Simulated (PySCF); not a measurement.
Stepwise substitution at one centre (Ge Br-OCH3). Gas-phase values, no solvent. One relaxed conformer stands for each flexible species; it need not be the lowest. Strings in code marks are SMILES.

Calculation: PBE0-D3(BJ)/def2-TZVP // PBE0-D3(BJ)/def2-SVP (PySCF). 

| species | HOMO–LUMO gap (eV) | LUMO (eV) |
|---|---|---|
| 1 of 4 Br replaced by OCH3 (`C[O][Ge]([Br])([Br])[Br]` (C–O–Ge–Br torsion 60°)) | 6.37 | -2.26 |
| 2 of 4 Br replaced by OCH3 (`[Br][Ge]([Br])([O]C)[O]C` (C–O–Ge–Br torsion -179°, Br–Ge–O–C torsion 63°)) | 7.00 | -1.49 |
| 3 of 4 Br replaced by OCH3 (`C[O][Ge]([Br])([O]C)[O]C`) | 7.79 | -0.57 |
| 4 of 4 Br replaced by OCH3 | 8.32 | – |
